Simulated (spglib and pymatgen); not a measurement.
# Y3Si3Pd2 in Cmcm

Space group Cmcm (No. 63); a = 4.251 Å, b = 10.418 Å, c = 14.187 Å, α = 90.00°, β = 90.00°, γ = 90.00°

```json
[
 {"atom": "Y", "site": "8f", "symmetry": "m..", "x": "0.0000", "y": "0.0906", "z": "0.1097"},
 {"atom": "Y", "site": "4c", "symmetry": "m2m", "x": "0.0000", "y": "0.3676", "z": "0.2500"},
 {"atom": "Si", "site": "4c", "symmetry": "m2m", "x": "0.0000", "y": "0.6635", "z": "0.2500"},
 {"atom": "Si", "site": "8f", "symmetry": "m..", "x": "0.0000", "y": "0.3947", "z": "0.0390"},
 {"atom": "Pd", "site": "8f", "symmetry": "m..", "x": "0.0000", "y": "0.2011", "z": "0.5964"}
]
```

Expand the sites to the full conventional cell.

32 atoms, in fractional coordinates:

```tsv
atom	x	y	z
Y	0.0000	0.0906	0.1097
Y	0.0000	0.0906	0.3903
Y	0.0000	0.9094	0.6097
Y	0.0000	0.9094	0.8903
Y	0.5000	0.4094	0.6097
Y	0.5000	0.4094	0.8903
Y	0.5000	0.5906	0.1097
Y	0.5000	0.5906	0.3903
Y	0.0000	0.3676	0.2500
Y	0.0000	0.6324	0.7500
Y	0.5000	0.1324	0.7500
Y	0.5000	0.8676	0.2500
Si	0.0000	0.3365	0.7500
Si	0.0000	0.6635	0.2500
Si	0.5000	0.1635	0.2500
Si	0.5000	0.8365	0.7500
Si	0.0000	0.3947	0.0390
Si	0.0000	0.3947	0.4610
Si	0.0000	0.6053	0.5390
Si	0.0000	0.6053	0.9610
Si	0.5000	0.1053	0.5390
Si	0.5000	0.1053	0.9610
Si	0.5000	0.8947	0.0390
Si	0.5000	0.8947	0.4610
Pd	0.0000	0.2011	0.5964
Pd	0.0000	0.2011	0.9036
Pd	0.0000	0.7989	0.0964
Pd	0.0000	0.7989	0.4036
Pd	0.5000	0.2989	0.0964
Pd	0.5000	0.2989	0.4036
Pd	0.5000	0.7011	0.5964
Pd	0.5000	0.7011	0.9036
```

The structure is the DFT-relaxed one (GGA, GGA+U or r2SCAN) of Materials Project entry mp-14244. Analysis: spglib and pymatgen, 0.01 Å.
